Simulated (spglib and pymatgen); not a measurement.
Input:

```yaml
crystal:
  lattice:
    - [-5.36296, 5.36296, 5.36296]
    - [5.36296, -5.36296, 5.36296]
    - [5.36296, 5.36296, -5.36296]
  atoms:
    - { symbol: Ba, position: [0.64430, 0.64430, 0.64430] }
    - { symbol: Ba, position: [0.35570, 0.50000, 0.00000] }
    - { symbol: Ba, position: [0.50000, 0.00000, 0.85570] }
    - { symbol: Ba, position: [0.00000, 0.35570, 0.50000] }
    - { symbol: Ba, position: [0.85570, 0.50000, 0.00000] }
    - { symbol: Ba, position: [0.14430, 0.14430, 0.14430] }
    - { symbol: Ba, position: [0.00000, 0.85570, 0.50000] }
    - { symbol: Ba, position: [0.50000, 0.00000, 0.35570] }
    - { symbol: Bi, position: [0.87500, 0.12500, 0.75000] }
    - { symbol: Bi, position: [0.62500, 0.37500, 0.25000] }
    - { symbol: Bi, position: [0.75000, 0.87500, 0.12500] }
    - { symbol: Bi, position: [0.25000, 0.62500, 0.37500] }
    - { symbol: Bi, position: [0.12500, 0.75000, 0.87500] }
    - { symbol: Bi, position: [0.37500, 0.25000, 0.62500] }
```

Task: Determine the space group and list the independent atoms.

Result: Cubic, point group -43m, Pearson symbol cI28; the primitive cell holds 14 atoms. Sites, in one of the equivalent choices of origin:

Space group I-43d (No. 220); a = b = c = 10.726 Å, α = β = γ = 90.00°

| atom | site | symmetry | x | y | z |
|---|---|---|---|---|---|
| Ba | 16c | .3. | 0.0721 | 0.0721 | 0.0721 |
| Bi | 12a | -4.. | 0.0000 | 0.2500 | 0.3750 |

Coordinates from mp-30892 of the Materials Project (computed, not measured). By spglib and pymatgen, symprec 0.01 Å.
